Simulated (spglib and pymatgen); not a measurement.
Ce8Re13B12 in R-3m

Space group R-3m, hexagonal axes (No. 166); a = 10.6563 Å, b = 10.6563 Å, c = 14.5834 Å, α = 90.00°, β = 90.00°, γ = 120.00°

| atom | site | symmetry | x | y | z |
|---|---|---|---|---|---|
| Ce | 6c | 3m | 0.0000 | 0.0000 | 0.3553 |
| Ce | 18h | .m | 0.1662 | 0.3324 | 0.0178 |
| Re | 3a | -3m | 0.0000 | 0.0000 | 0.0000 |
| Re | 18h | .m | 0.5093 | 0.0185 | 0.0854 |
| Re | 18h | .m | 0.1687 | 0.0843 | 0.1618 |
| B | 18g | .2 | 0.3472 | 0.3472 | 0.5000 |
| B | 18g | .2 | 0.1715 | 0.1715 | 0.5000 |

### Question
How many optical modes are there at Γ, of which symmetry, and which show in IR and Raman spectra?

### Answer
Point group -3m, 33 atoms in the primitive cell, 99 modes. Γ = 9A1g + 7A2g + 16Eg + 5A1u + 12A2u + 17Eu. Acoustic: A2u + Eu. IR active: 11A2u + 16Eu. Raman active: 9A1g + 16Eg. Silent: 7A2g + 5A1u. (Labels as in phonopy's character tables, standard setting.)

### Question
Can this crystal be polar, piezoelectric or chiral, and how many independent tensor components has it?

### Answer
| Property | Value |
|---|---|
| Point group | -3m |
| Centre of inversion | yes |
| Chiral (Sohncke) group | no |
| Spontaneous polarisation | forbidden |
| Dielectric tensor | 2 independent; non-zero ε11, ε22, ε33 |
| Piezoelectric tensor | all zero |
| Elastic tensor | 6 independent; non-zero C11, C12, C13, C14, C22, C23, C24, C33, C44, C55, C56, C66 |

(Cartesian frame: a along x, b in the xy plane; Voigt indices.)

The structure is the DFT-relaxed one (GGA, GGA+U or r2SCAN) of Materials Project entry mp-1202101. Worked out with spglib and pymatgen to 0.01 Å.
